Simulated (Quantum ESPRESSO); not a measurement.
Field gradients of CaPbI4 from PBE PAW (JTH datasets; density from pw.x of a modified build of Quantum ESPRESSO, gradients reconstructed from it by a script). The input of pw.x:

```
&CONTROL
  calculation = 'scf'
  prefix = 'x'
  pseudo_dir = './pseudo'
  outdir = './out'
  tprnfor = .true.
/
&SYSTEM
  ibrav = 0
  nat = 6
  ntyp = 3
  ecutwfc = 40
  ecutrho = 160
  occupations = 'fixed'
  nbnd = 30
/
&ELECTRONS
  conv_thr = 1e-11
/
ATOMIC_SPECIES
Ca 40.078 Ca.GGA_PBE-JTH.UPF
Pb 207.200 Pb.GGA_PBE-JTH.UPF
I 126.904 I.GGA_PBE-JTH.UPF
CELL_PARAMETERS angstrom
    5.328940000000    -5.374995000000     0.000000000000
    5.328940000000     5.374995000000     0.000000000000
    0.000000000000     0.000000000000     4.769190000000
ATOMIC_POSITIONS crystal
Ca     0.500000000000     0.500000000000     0.500000000000
Pb    -0.000000000000     0.000000000000     0.000000000000
I      0.795900000000     0.204100000000     0.500000000000
I      0.204100000000     0.795900000000     0.500000000000
I      0.307240000000     0.307240000000     0.000000000000
I      0.692760000000     0.692760000000     0.000000000000
K_POINTS automatic
3 3 5 0 0 0
```
Geometry: a computed entry of the Materials Project; it was not checked against measured cells. It is CaPbI4 in Cmmm; whether this form has been observed was not checked. Stability against distortions was not tested.

Vzz is the sum of three terms, each taken along its main axis: the smooth valence density, the ions (nucleus and frozen core) with the augmentation charges of all other spheres, and the all-electron minus smooth density in the atom's own sphere. The split hangs on the datasets.  Cores are frozen. Ca, Pb, I had no test against all-electron runs. Spin–orbit coupling is left out, a limit on Pb, I.

| site | smooth valence density | ions and other spheres | own sphere | Vzz (a.u.) |
|---|---|---|---|---|
| Ca (atom 1) | -0.060 | 0.061 | … | … |
| Pb (atom 2) | 0.011 | -0.010 | … | … |
| I1 (atoms 3, 4) | 0.064 | -0.095 | … | … |
| I2 (atoms 5, 6) | 0.086 | -0.112 | … | … |

Complete the blanks.


- Ca (atom 1), own sphere: -0.084
- Ca (atom 1), Vzz (a.u.): -0.083
- Pb (atom 2), own sphere: 0.554
- Pb (atom 2), Vzz (a.u.): 0.555
- I1 (atoms 3, 4), own sphere: -3.004
- I1 (atoms 3, 4), Vzz (a.u.): -3.035
- I2 (atoms 5, 6), own sphere: -2.491
- I2 (atoms 5, 6), Vzz (a.u.): -2.516
